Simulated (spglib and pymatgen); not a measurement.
Simulated powder pattern, Fe Kα, λ = 1.93735 Å (kinematic, ideal powder, no thermal factors, no anomalous dispersion; the 14 strongest lines at most, above 1 %, up to 2θ = 90°):

```csv
2θ (°),I/Imax (%)
23.16,100
36.09,28
37.21,28
41.07,26
42.34,48
48.80,31
56.61,11
57.62,17
60.45,34
61.42,16
73.17,11
73.35,9.3
76.57,18
82.12,7.6
```

Q: Which structure gives this pattern?
A) Li(TaS2)2, P-3m1 (No. 164), a = b = 3.3597 Å, c = 12.8935 Å, α = β = 90.00°, γ = 120.00°
B) LiSmS2, I4₁/amd, origin choice 1 (No. 141), a = b = 5.5471 Å, c = 11.2894 Å, α = β = γ = 90.00°
C) Sm3ErS4, Pmmm (No. 47), a = 3.9548 Å, b = 5.6162 Å, c = 7.9539 Å, α = β = γ = 90.00°
D) LiErS2, I4₁/amd, origin choice 1 (No. 141), a = b = 5.3651 Å, c = 11.0461 Å, α = β = γ = 90.00°

A: D, LiErS2, I4₁/amd, origin choice 1 (No. 141), a = b = 5.3651 Å, c = 11.0461 Å, α = β = γ = 90.00°

Other candidates: Li(TaS2)2, DFT-relaxed, Materials Project mp-1222716; Sm3ErS4, DFT-relaxed, Materials Project mp-1219178; LiSmS2, DFT-relaxed, Materials Project mp-34477.

Structure: Materials Project mp-35591, relaxed with DFT. (spglib and pymatgen; tolerance 0.01 Å.)
